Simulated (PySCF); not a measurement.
PySCF input (HF/def2-TZVPD):

```python
from pyscf import gto, scf, dft

mol = gto.M(
    atom='''
    F     2.00227557    0.56297904    0.20717818
    C     0.70143889    0.27761362    0.08660147
    C    -0.31966721    1.10845333    0.17595132
    C    -1.57362914    0.31491680   -0.03071543
    O    -1.14134180   -1.04171331   -0.24382719
    C     0.27699489   -1.12998021   -0.18202879
    H    -0.28214297    2.16986009    0.36313685
    H    -2.14569109    0.64937507   -0.90382023
    H    -2.24052591    0.34543763    0.83862131
    H     0.68141310   -1.50960756   -1.12846102
    H     0.58637662   -1.81419128    0.61768561
    ''',
    basis='def2-tzvpd',
    charge=0,
    spin=0,
    verbose=4,
)

mf = scf.RHF(mol).density_fit(auxbasis='def2-universal-jkfit')
mf.conv_tol = 1e-9
mf.max_cycle = 100
mf.max_memory = 1500
mf.kernel()
if not mf.converged:
    mf = mf.newton()
    mf.kernel(mf.make_rdm1())
mf.analyze()
```

Output:

```
PySCF version 2.14.0

[INPUT] verbose = 4
[INPUT] num. atoms = 11
[INPUT] num. electrons = 46
[INPUT] charge = 0
[INPUT] spin (= nelec alpha-beta = 2S) = 0
[INPUT] symmetry False subgroup None
[INPUT] Mole.unit = angstrom
[INPUT] Symbol           X                Y                Z      unit          X                Y                Z       unit  Magmom
[INPUT]  1 F      2.002275570000   0.562979040000   0.207178180000 AA    3.783752453207   1.063876199471   0.391510019186 Bohr   0.0
[INPUT]  2 C      0.701438890000   0.277613620000   0.086601470000 AA    1.325527395219   0.524613710249   0.163653060285 Bohr   0.0
[INPUT]  3 C     -0.319667210000   1.108453330000   0.175951320000 AA   -0.604083477904   2.094673215562   0.332499806056 Bohr   0.0
[INPUT]  4 C     -1.573629140000   0.314916800000  -0.030715430000 AA   -2.973728096235   0.595106504024  -0.058043750498 Bohr   0.0
[INPUT]  5 O     -1.141341800000  -1.041713310000  -0.243827190000 AA   -2.156823416518  -1.968552856214  -0.460766610822 Bohr   0.0
[INPUT]  6 C      0.276994890000  -1.129980210000  -0.182028790000 AA    0.523444480004  -2.135353123079  -0.343984559886 Bohr   0.0
[INPUT]  7 H     -0.282142970000   2.169860090000   0.363136850000 AA   -0.533172941271   4.100441298724   0.686229192237 Bohr   0.0
[INPUT]  8 H     -2.145691090000   0.649375070000  -0.903820230000 AA   -4.054768508019   1.227141034420  -1.707972700541 Bohr   0.0
[INPUT]  9 H     -2.240525910000   0.345437630000   0.838621310000 AA   -4.233980344892   0.652782513819   1.584764598124 Bohr   0.0
[INPUT] 10 H      0.681413100000  -1.509607560000  -1.128461020000 AA    1.287684136691  -2.852744843973  -2.132482270047 Bohr   0.0
[INPUT] 11 H      0.586376620000  -1.814191280000   0.617685610000 AA    1.108091217648  -3.428324656774   1.167256633985 Bohr   0.0

nuclear repulsion = 236.586565261534
number of shells = 105
number of NR pGTOs = 373
number of NR cGTOs = 273
basis = def2-tzvpd
ecp = {}

******** <class 'pyscf.df.df_jk.DFRHF'> ********
method = DFRHF
initial guess = minao
damping factor = 0
level_shift factor = 0
DIIS = <class 'pyscf.scf.diis.CDIIS'>
diis_start_cycle = 1
diis_space = 8
diis_damp = 0
SCF conv_tol = 1e-09
SCF conv_tol_grad = None
SCF max_cycles = 100
direct_scf = False
Set gradient conv threshold to 3.16228e-05
Initial guess from minao.
******** <class 'pyscf.df.df.DF'> ********
auxbasis = def2-universal-jkfit
init E= -330.121695831427
  HOMO = -0.211859591061007  LUMO = 0.0537181816547173  gap/eV = 7.22674
cycle= 1 E= -328.641790834782  delta_E= 1.48  |g|= 0.738  |ddm|= 3.08
  HOMO = -0.393508907298202  LUMO = 0.0595946669023448  gap/eV = 12.32958
cycle= 2 E= -328.736033765672  delta_E= -0.0942  |g|= 0.439  |ddm|= 1.19
  HOMO = -0.364416666773408  LUMO = 0.0644517928603166  gap/eV = 11.67011
cycle= 3 E= -328.769028582829  delta_E= -0.033  |g|= 0.0761  |ddm|= 0.429
  HOMO = -0.36099511729887  LUMO = 0.0655776560311484  gap/eV = 11.60764
cycle= 4 E= -328.770725548145  delta_E= -0.0017  |g|= 0.017  |ddm|= 0.131
  HOMO = -0.363985830936187  LUMO = 0.0653881841595115  gap/eV = 11.68386
cycle= 5 E= -328.770823446702  delta_E= -9.79e-05  |g|= 0.00489  |ddm|= 0.0298
  HOMO = -0.363585257766047  LUMO = 0.0654047651766191  gap/eV = 11.67341
cycle= 6 E= -328.770833007766  delta_E= -9.56e-06  |g|= 0.00155  |ddm|= 0.0111
  HOMO = -0.363605441778805  LUMO = 0.0654032939881944  gap/eV = 11.67392
[...]
cycle= 11 E= -328.770834777487  delta_E= -4.76e-10  |g|= 9.88e-06  |ddm|= 9.9e-05
  HOMO = -0.363594418486933  LUMO = 0.0654005947335488  gap/eV = 11.67355
Extra cycle  E= -328.770834777527  delta_E= -4.02e-11  |g|= 6.53e-06  |ddm|= 1.92e-05
converged SCF energy = -328.770834777527
**** SCF Summaries ****
Total Energy =                        -328.770834777526829
Nuclear Repulsion Energy =             236.586565261533792
One-electron Energy =                 -920.125118345407145
Two-electron Energy =                  354.767718306346580
Two-electron Coulomb Energy =          395.677390687200443
DFT Exchange-Correlation Energy =      -40.909672380853863
HOMO-LUMO gap [eV] =                    11.673548905397535
**** MO energy ****
MO #1   energy= -26.321003035548   occ= 2
MO #2   energy= -20.5652966851831  occ= 2
MO #3   energy= -11.327767779992   occ= 2
MO #4   energy= -11.2947489481186  occ= 2
MO #5   energy= -11.2921583747457  occ= 2
MO #6   energy= -11.2382829644159  occ= 2
MO #7   energy= -1.63864345766955  occ= 2
MO #8   energy= -1.38750154722543  occ= 2
MO #9   energy= -1.08837870138249  occ= 2
MO #10  energy= -1.00833439185697  occ= 2
MO #11  energy= -0.858468932274363 occ= 2
MO #12  energy= -0.812036295226935 occ= 2
MO #13  energy= -0.737592057636642 occ= 2
MO #14  energy= -0.714014668515964 occ= 2
MO #15  energy= -0.693599501529942 occ= 2
MO #16  energy= -0.669005727866822 occ= 2
MO #17  energy= -0.626746026837051 occ= 2
MO #18  energy= -0.584393366081213 occ= 2
MO #19  energy= -0.583088162439805 occ= 2
MO #20  energy= -0.546016352159597 occ= 2
MO #21  energy= -0.495463836333361 occ= 2
MO #22  energy= -0.448701264896126 occ= 2
MO #23  energy= -0.363594418486933 occ= 2
MO #24  energy= 0.0654005947335488 occ= 0
MO #25  energy= 0.0802599353188713 occ= 0
MO #26  energy= 0.0877206937523836 occ= 0
MO #27  energy= 0.108173965597879  occ= 0
MO #28  energy= 0.115011614741033  occ= 0
MO #29  energy= 0.125927131368892  occ= 0
MO #30  energy= 0.137760829332999  occ= 0
MO #31  energy= 0.141129733280508  occ= 0
MO #32  energy= 0.158618065531523  occ= 0
MO #33  energy= 0.161416077935415  occ= 0
MO #34  energy= 0.163851610089685  occ= 0
MO #35  energy= 0.18482626698758   occ= 0
MO #36  energy= 0.190987166664823  occ= 0
MO #37  energy= 0.209761899031343  occ= 0
MO #38  energy= 0.219026585085263  occ= 0
MO #39  energy= 0.239500786882431  occ= 0
MO #40  energy= 0.250520338128986  occ= 0
MO #41  energy= 0.27085475094531   occ= 0
MO #42  energy= 0.284855833721559  occ= 0
MO #43  energy= 0.287140060078463  occ= 0
MO #44  energy= 0.290258081953114  occ= 0
MO #45  energy= 0.298832877593225  occ= 0
MO #46  energy= 0.317123920679968  occ= 0
MO #47  energy= 0.318889270657743  occ= 0
MO #48  energy= 0.32326966065873   occ= 0
MO #49  energy= 0.328163882805235  occ= 0
MO #50  energy= 0.341657854325158  occ= 0
MO #51  energy= 0.342519611136981  occ= 0
MO #52  energy= 0.350750049074805  occ= 0
MO #53  energy= 0.364006762290192  occ= 0
MO #54  energy= 0.371332063308378  occ= 0
MO #55  energy= 0.388871570838299  occ= 0
MO #56  energy= 0.392227224562584  occ= 0
MO #57  energy= 0.403031635930414  occ= 0
MO #58  energy= 0.41093163567154   occ= 0
MO #59  energy= 0.415845449625294  occ= 0
MO #60  energy= 0.423469535340675  occ= 0
MO #61  energy= 0.424478991884219  occ= 0
MO #62  energy= 0.436755817991811  occ= 0
MO #63  energy= 0.450280647397117  occ= 0
MO #64  energy= 0.459640863250678  occ= 0
MO #65  energy= 0.467451188337195  occ= 0
MO #66  energy= 0.471262677666172  occ= 0
MO #67  energy= 0.474946033077219  occ= 0
MO #68  energy= 0.479882466604782  occ= 0
MO #69  energy= 0.484477662141178  occ= 0
MO #70  energy= 0.492605626678626  occ= 0
MO #71  energy= 0.495167934382494  occ= 0
MO #72  energy= 0.49878957602909   occ= 0
MO #73  energy= 0.52901935619552   occ= 0
MO #74  energy= 0.536561872298238  occ= 0
MO #75  energy= 0.55292362703972   occ= 0
MO #76  energy= 0.567192096553083  occ= 0
MO #77  energy= 0.573283760717738  occ= 0
MO #78  energy= 0.584658944399651  occ= 0
MO #79  energy= 0.613499791344379  occ= 0
MO #80  energy= 0.630079188846296  occ= 0
MO #81  energy= 0.639678767291545  occ= 0
MO #82  energy= 0.650163990266433  occ= 0
MO #83  energy= 0.651775241004884  occ= 0
MO #84  energy= 0.674350684892365  occ= 0
MO #85  energy= 0.688757145947999  occ= 0
MO #86  energy= 0.700969043230422  occ= 0
MO #87  energy= 0.707254565533849  occ= 0
MO #88  energy= 0.716774629060433  occ= 0
MO #89  energy= 0.741879484258926  occ= 0
MO #90  energy= 0.764820258756612  occ= 0
MO #91  energy= 0.769158778155772  occ= 0
MO #92  energy= 0.77124210599421   occ= 0
MO #93  energy= 0.777246834578419  occ= 0
MO #94  energy= 0.782923174697489  occ= 0
MO #95  energy= 0.799243695076192  occ= 0
MO #96  energy= 0.813846989987517  occ= 0
MO #97  energy= 0.824768225292241  occ= 0
MO #98  energy= 0.839137330658844  occ= 0
MO #99  energy= 0.848581176994604  occ= 0
MO #100 energy= 0.855595666931715  occ= 0
MO #101 energy= 0.8716689804499    occ= 0
MO #102 energy= 0.880421379736294  occ= 0
MO #103 energy= 0.881989262809342  occ= 0
MO #104 energy= 0.890115755208803  occ= 0
MO #105 energy= 0.900342550247366  occ= 0
MO #106 energy= 0.919568832867133  occ= 0
MO #107 energy= 0.952046035455603  occ= 0
[...]
```
